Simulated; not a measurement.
Short convergence ladders for a (001) slab of Ba(MgAs)2 (cut from a parent of space group no. 164; 5 atoms in the cell)

```xyz
5
Lattice="4.4795 0.0000 0.0000 -2.2398 3.8794 0.0000 0.0000 0.0000 19.8451" Properties=species:S:1:pos:R:3 pbc="T T T"
Ba     0.0000     0.0000     9.9225
Mg     2.2398     1.2931    12.8451
Mg     0.0000     2.5862     7.0000
As     2.2398     1.2931     7.7903
As     0.0000     2.5862    12.0547
```

Base method: LDA (PW92), default PAW files made with PBE (plane waves).

Base settings: basis.ecutwfc = 420 eV; kpoints.mp_grid.grid = 6 6 1; hamiltonian.xc = lda; hamiltonian.pseudopotentials = {kind: paw} (the program's default PAW files); scf.occupations.method = fermi_dirac; scf.occupations.width = 0.05 eV.

The count of work is k-points × plane waves × bands × iterations; it is no time. Core times come from one kind of shared machine, to one figure; runs under 30 s give none.

**The vacuum**

The mesh stays at the base's, so the ladder's end is converged at best in this setting alone.

Only quantities that move along the ladder and can be compared are tabulated.

```tsv
vacuum between outermost atoms (Å)	free energy less the last step's (meV/atom)	largest difference of a force vector from the last step's (eV/Å)	gap on the mesh (eV)	count of work / last
3.0	-146.44	0.741	0.601	0.28
4.0	-37.34	0.257	0.419	0.31
5.0	-6.76	0.066	0.474	0.35
6.0	-0.35	0.011	0.597	0.38
7.0	0.41	0.002	0.701	0.41
8.0	0.28	0.001	0.765	0.39
10.0	0.05	0.000	0.814	0.45
12.0	0.01	0.000	0.824	0.57
14.0	0.00	0.000	0.826	0.55
17.0	0.00	0.000	0.826	0.73
20.0	0.00	0.000	0.826	0.82
25.0	0.00	0.000	0.826	0.98
30.0	0.00	0.000	0.826	1.0
```

Smallest vacuum between outermost atoms (Å) that holds the gap on the mesh within 0.02 eV of the last step, with all finer ones: 10.0, at 0.45 of the last step's count of work; the step before is off by 0.061 eV.

Smallest vacuum between outermost atoms (Å) that holds the free energy within 0.5 meV/atom of the last step, with all finer ones: 6.0, at 0.38 of the last step's count of work; the step before is off by 6.8 meV/atom.

Smallest vacuum between outermost atoms (Å) that holds the forces within 0.01 eV/Å of the last step, with all finer ones: 7.0, at 0.41 of the last step's count of work; the step before is off by 0.011 eV/Å.

**The plane-wave cutoff**

The mesh stays at the base's, so the ladder's end is converged at best in this setting alone.

Only quantities that move along the ladder and can be compared are tabulated.

| basis.ecutwfc | free energy less the last step's (meV/atom) | largest difference of a force vector from the last step's (eV/Å) | count of work / last |
|---|---|---|---|
| 210 eV | 1820.33 | 0.017 | 0.12 |
| 250 eV | 365.38 | 0.007 | 0.16 |
| 295 eV | 46.33 | 0.001 | 0.18 |
| 355 eV | 2.63 | 0.000 | 0.24 |
| 420 eV | 0.48 | 0.000 | 0.31 |
| 505 eV | 0.16 | 0.000 | 0.41 |
| 630 eV | 0.04 | 0.000 | 0.64 |
| 840 eV | 0.00 | 0.000 | 1.0 |

Coarsest basis.ecutwfc that holds the forces within 0.01 eV/Å of the last step, with all finer ones: 250 eV, at 0.16 of the last step's count of work; the step before is off by 0.017 eV/Å.

Coarsest basis.ecutwfc that holds the free energy within 2 meV/atom of the last step, with all finer ones: 420 eV, at 0.31 of the last step's count of work; the step before is off by 2.6 meV/atom.

**The depth of the relaxed slab**

On a (001) slab of Ba(MgAs)2 (cut from a parent of space group no. 164; 10 atoms in the cell), and deeper slabs.

In this ladder: relax = atoms; relax.f_tol = 0.02 eV/Å.

Surface energy = (E_slab − N e_bulk)/2A, with e_bulk from the bulk crystal on its finest mesh (261 k-points); errors per atom of slab and bulk, whose meshes differ, grow with N.

The mesh stays at the base's, so the ladder's end is converged at best in this setting alone.

Only quantities that move along the ladder and can be compared are tabulated.

| atoms | surface energy (J/m²) | gap on the mesh (eV) | relaxation steps | core time / last (rough) |
|---|---|---|---|---|
| 10 | 0.738 | 1.190 | 4 | 0.2 |
| 15 | 0.721 | 1.128 | 4 | 0.4 |
| 20 | 0.704 | 1.098 | 6 | 1 |

Smallest size that holds the surface energy within 0.02 J/m²: not settled: the last two steps still differ by 0.017 J/m², over half the tolerance, so the ladder does not show it.

Smallest size that holds the gap on the mesh within 0.05 eV: not settled: the last two steps still differ by 0.031 eV, over half the tolerance, so the ladder does not show it.

On the base run: the starting cell comes from a database of computed structures (which also holds hypothetical and non-ambient phases and stackings), without a prior relaxation at this level. The slab is cut from that crystal, and its faces are unrelaxed. Its lattice was rescaled by up to half a per cent. Spin polarisation is off, though cut faces can carry moments; a gap of a slab can lie between surface states.

Left out of this page: 1 run of the series outside the window shown, repeating another row's setting, or not comparable.

Keys are those of the program.
